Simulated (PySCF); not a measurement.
Gas-phase reaction: SiH₂Cl₂ + 2 H₂O + O₂ → Si(OH)₄ + 2 HCl

Method: PySCF energies (xtb for GFN2) plus ideal-gas RRHO corrections (1 bar). † marks an energy on the PBE0/def2-TZVP geometry and frequencies; other levels use their own. MP2 and CCSD(T) freeze the core. 6-31G* has spherical d functions here. Open shells (unrestricted): O₂ (multiplicity 3); the rest are closed-shell singlets. GFN2 has no spin-polarisation term. MP2 isn't extrapolated to the basis-set limit; its ΔH°(298 K) is -667.5 kJ in def2-SVP and -742.6 kJ in def2-TZVPP. CCSD(T) isn't extrapolated to the basis-set limit; its ΔH°(298 K) is -641.3 kJ in def2-SVP and -718.7 kJ in def2-TZVPP. The harmonic model lacks anharmonicity and excited electronic states, which grow with temperature; levels with a mode under 35 cm⁻¹ are left out. Internal rotation in Si(OH)₄ is treated as a harmonic vibration of one conformer, which makes the entropy rough.

```json
[
 {"level": "BLYP/def2-TZVP†", "ΔE electronic, kJ": "-650", "ΔH°(298 K), kJ": "-642", "ΔS°(298 K), J/K": "-166", "ΔG°(1400 K), kJ": "-431"},
 {"level": "CCSD(T)/def2-TZVPP†", "ΔE electronic, kJ": "-727", "ΔH°(298 K), kJ": "-719", "ΔS°(298 K), J/K": "-166", "ΔG°(1400 K), kJ": "-508"},
 {"level": "GFN2-xTB", "ΔE electronic, kJ": "-896", "ΔH°(298 K), kJ": "-889", "ΔS°(298 K), J/K": "-167", "ΔG°(1400 K), kJ": "-675"},
 {"level": "HF/6-31G*", "ΔE electronic, kJ": "-609", "ΔH°(298 K), kJ": "-604", "ΔS°(298 K), J/K": "-170", "ΔG°(1400 K), kJ": "-388"},
 {"level": "MP2/def2-SVP†", "ΔE electronic, kJ": "-676", "ΔH°(298 K), kJ": "-668", "ΔS°(298 K), J/K": "-166", "ΔG°(1400 K), kJ": "-456"},
 {"level": "PBE/def2-SVP", "ΔE electronic, kJ": "-613", "ΔH°(298 K), kJ": "-605", "ΔS°(298 K), J/K": "-165", "ΔG°(1400 K), kJ": "-397"},
 {"level": "r2SCAN/def2-TZVP†", "ΔE electronic, kJ": "-690", "ΔH°(298 K), kJ": "-681", "ΔS°(298 K), J/K": "-166", "ΔG°(1400 K), kJ": "-470"}
]
```
ΔH° is lowest at GFN2-xTB and highest at HF/6-31G*. No reference value is set beside these.
